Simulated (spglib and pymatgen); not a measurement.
```cif
data_H20Cs12Mg4
_chemical_formula_sum 'Cs12 Mg4 H20'
_space_group_name_H-M_alt 'I4/mcm'
_space_group_IT_number 140
_space_group_name_Hall '-I 4 2c'
_cell_length_a 8.32006
_cell_length_b 8.32006
_cell_length_c 12.79840
_cell_angle_alpha 90.000
_cell_angle_beta 90.000
_cell_angle_gamma 90.000
loop_
_atom_site_label
_atom_site_type_symbol
_atom_site_symmetry_multiplicity
_atom_site_Wyckoff_symbol
_atom_site_fract_x
_atom_site_fract_y
_atom_site_fract_z
_atom_site_occupancy
Cs1 Cs 8 h 0.17862 0.32138 0.00000 1
Cs2 Cs 4 a 0.00000 0.00000 0.25000 1
Mg1 Mg 4 b 0.00000 0.50000 0.25000 1
H1 H 16 l 0.37451 0.12549 0.16283 1
H2 H 4 c 0.00000 0.00000 0.00000 1
```

**Question.** Compute the powder pattern for Ag Kα radiation (λ = 0.560885 Å).

**Answer.** Simulated powder pattern, Ag Kα, λ = 0.560885 Å (kinematic, ideal powder, no thermal factors, no anomalous dispersion; the 30 strongest lines at most, above 1 %, up to 2θ = 30°):

```
2θ (°)  I/Imax (%)          hkl
------  ----------  -----------
5.02            10        (002)
7.43            37        (112)
9.00            69        (211)
9.22           100        (202)
10.06           35        (004)
10.94           22        (220)
11.48           41        (213)
12.24           24        (310)
14.88           20        (224)
15.28           18        (215)
15.86           22        (314)
16.18           24        (411)
16.30         10.0        (402)
16.99           20        (206)
17.20           24        (332)
17.34          7.1        (420)
17.69           19        (413)
19.68          8.7        (217)
20.08          9.3        (424)
20.39           13        (415)
20.43          8.9        (512)
22.40           11        (336)
22.67          8.0        (530)
23.34          6.1        (600)
23.68          7.1        (318)
23.89          8.3  (417)+(602)
24.85           12        (534)
25.14           12        (622)
25.47          9.3        (604)
29.01          7.3        (626)
```

Coordinates from mp-643895 of the Materials Project (computed, not measured). Analysis: spglib and pymatgen, 0.01 Å.
